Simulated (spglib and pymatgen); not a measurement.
## Rb2NaGdCl6: one structure

```cif
data_Cl6GdNaRb2
_chemical_formula_sum 'Rb2 Na1 Gd1 Cl6'
_space_group_name_H-M_alt 'P 1'
_space_group_IT_number 1
_cell_length_a 7.67379
_cell_length_b 7.67379
_cell_length_c 7.67379
_cell_angle_alpha 60.000
_cell_angle_beta 60.000
_cell_angle_gamma 60.000
loop_
_space_group_symop_operation_xyz
  'x, y, z'
loop_
_atom_site_label
_atom_site_type_symbol
_atom_site_fract_x
_atom_site_fract_y
_atom_site_fract_z
_atom_site_occupancy
Rb1 Rb 0.75000 0.75000 0.75000 1
Rb2 Rb 0.25000 0.25000 0.25000 1
Na1 Na 0.50000 0.50000 0.50000 1
Gd1 Gd 0.00000 0.00000 0.00000 1
Cl1 Cl 0.75464 0.24536 0.24536 1
Cl2 Cl 0.24536 0.75464 0.75464 1
Cl3 Cl 0.24536 0.75464 0.24536 1
Cl4 Cl 0.75464 0.24536 0.75464 1
Cl5 Cl 0.24536 0.24536 0.75464 1
Cl6 Cl 0.75464 0.75464 0.24536 1
```

Problem. Reduce this cell to its standard setting and name the space group.

Solution. Cubic, point group m-3m, Pearson symbol cF40; the primitive cell holds 10 atoms. Sites, in one of the equivalent choices of origin:

Space group Fm-3m (No. 225); a = 10.852 Å, b = 10.852 Å, c = 10.852 Å, α = 90.00°, β = 90.00°, γ = 90.00°

| atom | site | symmetry | x | y | z |
|---|---|---|---|---|---|
| Rb | 8c | -43m | 0.2500 | 0.2500 | 0.2500 |
| Na | 4b | m-3m | 0.5000 | 0.5000 | 0.5000 |
| Gd | 4a | m-3m | 0.0000 | 0.0000 | 0.0000 |
| Cl | 24e | 4m.m | 0.0000 | 0.0000 | 0.2454 |

Structure: Materials Project mp-1114019, relaxed with DFT. (spglib and pymatgen; tolerance 0.01 Å.)
